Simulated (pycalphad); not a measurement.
Phase fractions of Zn-64.9Cu (wt.%)

Computed with pycalphad from the COST 507 light-alloy database (1999), at 1 atm. No gas phase is included, though pure Zn would boil below 1200 K. These are 1990s assessments: newer ones move some temperatures and phases. Phase fractions are per mole of atoms. Diffusion is slow at the low end, where real alloys seldom reach equilibrium.

```tsv
T (K)	liquid	bcc	fcc	ordered bcc (B2)
1200	1.000	-	-	-
1150	-	0.512	0.488	-
1100	-	0.163	0.837	-
1050	-	-	1.000	-
475	-	-	0.979	0.021
425	-	-	0.843	0.157
375	-	-	0.738	0.262
```
